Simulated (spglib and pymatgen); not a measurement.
## Zr₃AlN in Cmcm

Space group Cmcm (No. 63); a = 3.369 Å, b = 11.552 Å, c = 8.994 Å, α = 90.00°, β = 90.00°, γ = 90.00°

```
atom  site  symmetry       x       y       z
----  ----  --------  ------  ------  ------
Zr      4c       m2m  0.0000  0.0446  0.7500
Zr      8f       m..  0.0000  0.6268  0.0425
Al      4c       m2m  0.0000  0.2530  0.2500
N       4a     2/m..  0.0000  0.0000  0.0000
```

Task: Expand the sites to the full conventional cell.

Result: 20 atoms, in fractional coordinates:

```csv
atom,x,y,z
Zr,0.0000,0.0446,0.7500
Zr,0.0000,0.9554,0.2500
Zr,0.5000,0.4554,0.2500
Zr,0.5000,0.5446,0.7500
Zr,0.0000,0.3732,0.5425
Zr,0.0000,0.3732,0.9575
Zr,0.0000,0.6268,0.0425
Zr,0.0000,0.6268,0.4575
Zr,0.5000,0.1268,0.0425
Zr,0.5000,0.1268,0.4575
Zr,0.5000,0.8732,0.5425
Zr,0.5000,0.8732,0.9575
Al,0.0000,0.2530,0.2500
Al,0.0000,0.7470,0.7500
Al,0.5000,0.2470,0.7500
Al,0.5000,0.7530,0.2500
N,0.0000,0.0000,0.0000
N,0.0000,0.0000,0.5000
N,0.5000,0.5000,0.0000
N,0.5000,0.5000,0.5000
```

Structure: Materials Project mp-27898, relaxed with DFT. (spglib and pymatgen; tolerance 0.01 Å.)
